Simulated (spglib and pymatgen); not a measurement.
LiFeCl₄: monoclinic, a = 7.0590 Å, b = 6.4782 Å, c = 12.8087 Å, α = 90.00°, β = 93.16°, γ = 90.00°.

### Question
Give the spacings of the planes (131) and (2 1 -1) and the angle between them.

### Answer
d(131) = 2.033 Å, d(2 1 -1) = 3.043 Å, angle between normals 48.9°; both lie in the zone [-4 3 -5].

### Question
Compute d for (230) and (3 -1 -2) and their interplanar angle.

### Answer
d(230) = 1.841 Å, d(3 -1 -2) = 2.122 Å, angle between normals 79.5°; both lie in the zone [-6 4 -11].

### Question
Give the spacings of the planes (2 -2 3) and (212) and the angle between them.

### Answer
d(2 -2 3) = 2.049 Å, d(212) = 2.735 Å, angle between normals 64.9°; both lie in the zone [-7 2 6].

Structure: Materials Project mp-1210931, relaxed with DFT. Analysis: spglib and pymatgen, 0.01 Å.
